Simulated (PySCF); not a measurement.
Ge₂H₅, SMILES [GeH2][GeH3], multiplicity 2. Coordinates come from a PBE0-D3(BJ)/def2-TZVP optimisation. The isomer is the one that the SMILES or the coordinates give; other isomers of the formula were not compared.

Computed equilibrium geometry at PBE0-D3(BJ)/def2-TZVP (PySCF confirms it by a frequency run) as bond lengths and angles, and its point group:
point group Cs.
Atoms: Ge1 Ge2 H3 H4 H5 H6 H7. Bonded distances (Å): Ge1–Ge2 2.419, Ge1–H3 1.543, Ge1–H4 1.543, Ge2–H5 1.536, Ge2–H6 1.536, Ge2–H7 1.541. Angles (°): Ge2–Ge1–H3 113.4, Ge2–Ge1–H4 113.4, H3–Ge1–H4 109.1, Ge1–Ge2–H5 109.2, Ge1–Ge2–H6 109.2, Ge1–Ge2–H7 111.9, H5–Ge2–H6 109.0, H5–Ge2–H7 108.7, H6–Ge2–H7 108.7.
Charge 0, spin multiplicity 2.
